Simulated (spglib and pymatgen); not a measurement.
The cell below is in an arbitrary setting: basis, origin, orientation and order of atoms are not standard.

```yaml
crystal:
  lattice:
    - [-7.03270, -8.05057, -8.07078]
    - [1.15685, -10.66359, -7.73849]
    - [-11.79350, 6.23530, 11.70022]
  atoms:
    - { symbol: Hf, position: [0.83864, 0.24748, 0.33725] }
    - { symbol: Hf, position: [0.13758, 0.52272, 0.15985] }
    - { symbol: Hf, position: [0.88600, 0.92644, 0.56357] }
    - { symbol: Hf, position: [0.09022, 0.84376, 0.93353] }
    - { symbol: I, position: [0.10774, 0.58443, 0.70488] }
    - { symbol: I, position: [0.32923, 0.49200, 0.07919] }
    - { symbol: I, position: [0.38175, 0.66322, 0.80293] }
    - { symbol: I, position: [0.11895, 0.03867, 0.16670] }
    - { symbol: I, position: [0.85727, 0.73153, 0.33040] }
    - { symbol: I, position: [0.88643, 0.93779, 0.06582] }
    - { symbol: I, position: [0.31365, 0.25477, 0.33320] }
    - { symbol: I, position: [0.59447, 0.10698, 0.69417] }
    - { symbol: I, position: [0.59253, 0.87049, 0.94892] }
    - { symbol: I, position: [0.66257, 0.51543, 0.16390] }
    - { symbol: I, position: [0.09374, 0.35543, 0.96188] }
    - { symbol: I, position: [0.64699, 0.27820, 0.41791] }
    - { symbol: I, position: [0.08979, 0.83241, 0.43128] }
    - { symbol: I, position: [0.38369, 0.89971, 0.54818] }
    - { symbol: I, position: [0.88248, 0.41477, 0.53522] }
    - { symbol: I, position: [0.86848, 0.18577, 0.79222] }
```

Q: What is the symmetry of this crystal? Give space group, standard cell and sites.

A: Monoclinic, point group 2/m, Pearson symbol mS40; the primitive cell holds 20 atoms. Sites, in one of the equivalent choices of origin:

Space group C2/c (No. 15); a = 12.1837 Å, b = 12.1484 Å, c = 13.0725 Å, α = 90.00°, β = 116.06°, γ = 90.00°

```csv
atom,site,symmetry,x,y,z
Hf,8f,1,0.0761,0.1368,0.1242
I,8f,1,0.0599,0.1119,0.6174
I,8f,1,0.1667,0.1177,0.3663
I,8f,1,0.3025,0.1215,0.1374
I,8f,1,0.0527,0.3575,0.1106
```

The structure is the DFT-relaxed one (GGA, GGA+U or r2SCAN) of Materials Project entry mp-569059. Worked out with spglib and pymatgen to 0.01 Å.
